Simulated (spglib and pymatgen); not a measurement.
An unreduced description of a crystal follows.

```xyz
10
Lattice="0.0000 7.4774 0.0000 -7.4774 0.0000 0.0000 7.4774 -7.4774 3.8670" Properties=species:S:1:pos:R:3 pbc="T T T"
Mg     3.1182    -3.8073     2.3219
Mg    -0.6205    -0.0686     2.3219
Nd     0.6891     4.9797     0.3884
Nd    -5.6688     1.2410     0.3884
Nd    -3.0496     6.0993     0.3884
Nd    -1.9301     2.3605     0.3884
Ni     0.2518     2.7979     2.3219
Ni     3.9905     0.8037     2.3219
Ni     2.2460    -0.9408     2.3219
Ni    -1.4927    -2.9350     2.3219
```

### Question
Determine the space group and list the independent atoms.

### Answer
Tetragonal, point group 4/mmm, Pearson symbol tP10; the primitive cell holds 10 atoms. Sites, in one of the equivalent choices of origin:

Space group P4/mbm (No. 127); a = b = 7.4774 Å, c = 3.8670 Å, α = β = γ = 90.00°

```json
[
 {"atom": "Nd", "site": "4h", "symmetry": "m.2m", "x": "0.3249", "y": "0.1751", "z": "0.5000"},
 {"atom": "Mg", "site": "2a", "symmetry": "4/m..", "x": "0.0000", "y": "0.0000", "z": "0.0000"},
 {"atom": "Ni", "site": "4g", "symmetry": "m.2m", "x": "0.1167", "y": "0.3833", "z": "0.0000"}
]
```

The structure is the DFT-relaxed one (GGA, GGA+U or r2SCAN) of Materials Project entry mp-5925. By spglib and pymatgen, symprec 0.01 Å.
